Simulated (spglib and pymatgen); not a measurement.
# P3Ir: a form to analyse

An unreduced description of a crystal follows.

```
P3Ir
1.0
    0.23527     5.61920     5.75064
   -2.14278    -0.87687     6.57001
    5.09899    -4.53370    -1.40405
Ir P
4 12
Direct
  0.45532   0.87434   0.66239
  0.95532   0.87434   0.66239
  0.45532   0.37434   0.16239
  0.95532   0.37434   0.16239
  0.10077   0.01318   0.30123
  0.80987   0.01318   0.30123
  0.31648   0.36773   0.37810
  0.67103   0.51979   0.51694
  0.59416   0.09005   0.65578
  0.10077   0.73550   0.02355
  0.96193   0.22889   0.80784
  0.31648   0.65863   0.66900
  0.59416   0.38095   0.94668
  0.80987   0.73550   0.02355
  0.23961   0.22889   0.80784
  0.94871   0.51979   0.51694
```

Task: Find the space group, the conventional cell and the occupied Wyckoff positions.

Result: Cubic, point group m-3, Pearson symbol cI32; the primitive cell holds 16 atoms. Sites, in one of the equivalent choices of origin:

Space group Im-3 (No. 204); a = b = c = 8.044 Å, α = β = γ = 90.00°

| atom | site | symmetry | x | y | z |
|---|---|---|---|---|---|
| P | 24g | m.. | 0.0000 | 0.1388 | 0.3546 |
| Ir | 8c | .-3. | 0.2500 | 0.2500 | 0.2500 |

Coordinates from mp-13853 of the Materials Project (computed, not measured). Analysis: spglib and pymatgen, 0.01 Å.
